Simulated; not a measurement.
Computed results, one entry a study.

### Relaxing void in CeO2 (87 atoms)

The cell holds 87 atoms: 29 Ce and 58 O. Cell: a = 10.955 Å, b = 10.962 Å, c = 10.968 Å, α = 89.4°, β = 90.7°, γ = 90.2°. It derives from CeO2 (fluorite-type), repeated 2×2×2. fluorite-type CeO2 (a = 5.411 A), 2 x 2 x 2 conventional cells, the 3 Ce, 6 O nearest the centre removed, displaced by a Gaussian of 0.02 A; then relaxed. Nearest the centre at fractional (0.533, 0.518, 0.506): O37 at 2.76 Å, O23 at 2.81 Å, O3 at 2.97 Å, Ce81 at 3.91 Å, Ce66 at 3.97 Å, Ce75 at 3.97 Å, Ce72 at 4.02 Å, Ce61 at 4.05 Å.

| Property | Result |
| --- | --- |
| method | Kohn-Sham DFT, PBE, PAW (set soft_2), plane waves |
| program | unnamed code |
| settings of one run | cutoff 420 eV, 1×1×1 k-mesh, Gaussian occupations, smearing width 0.025 eV |
| cost | 4 runs, 13 min in all on 4 threads of Arm Neoverse V2, shared host (the runs of this entry) |
| notes | One k-point samples the zone, so gaps and level spacings can miss the band edges. The program’s warnings: xc potential rough in thin density. The main run has no spin polarisation, so moments on Ce can’t form in it, and no Hubbard term. Only the Γ point is sampled, in a cell whose shortest periodic width is 11 Å. No spin–orbit coupling is included, so levels derived from the heavy atoms are approximate. |
| energy change in the relaxation | -133.2 meV/atom |
| r.m.s. displacement | 0.403 Å |
| largest displacement | 2.532 Å |
| free energy per atom | -2571.8540 eV/atom |
| density | 6.294 g/cm³ |
| pressure | 0.002104 GPa |
| r.m.s. force component | 0.00294 eV/Å |
| spacing of highest filled and lowest empty level | 1.804 eV |
| wall time of the 3 DFT runs | 13 min |

Relaxation lowers the energy by 133 meV/atom and moves atoms by 0.40 Å r.m.s.; the r.m.s. force component goes from 1.1 to 0.0029 eV/Å, the pressure goes from 2.1 to 0.0021 GPa. Displacements are taken in the final cell, so they leave out its strain. By the final cutoffs 2 of 218 bonded pairs parted and 3 joined. The cell grew by 3.9 % in volume.

[Hosts, paths, dates, database ids (printed as entryN), source tags and the programs' standing remarks are cut or masked in the printed files.]
